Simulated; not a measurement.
System: Si2H5, net charge -1, singlet state. It need not be the lowest isomer of its formula. Whether it binds its extra electron was not tested at this geometry. SMILES: [SiH2-][SiH3]
Geometry: optimised at B3LYP-D3(BJ)/def2-TZVP.

Parts of the frozen-core correlation energy in STO-3G (hartree). Frozen orbitals: 10; correlated occupied orbitals by spin: 7 and 7; virtual: 6 and 6. Spin-orbit coupling is left out. No relativistic terms.

| term | value |
|---|---|
| reference (HF) | -573.91104 |
| MP2 opposite-spin | (withheld) |
| MP2 same-spin | (withheld) |
| CCSD correlation | -0.10972 |
| (T) | (withheld) |
| FCI minus CCSD(T) | -0.00031 |
| T1 diagnostic | 0.008 |
| largest doubles amplitude | 0.064 |

Question: Some entries are withheld; supply them.

Answer: 
- MP2 opposite-spin, value: -0.07291
- MP2 same-spin, value: -0.00266
- (T), value: -0.00079
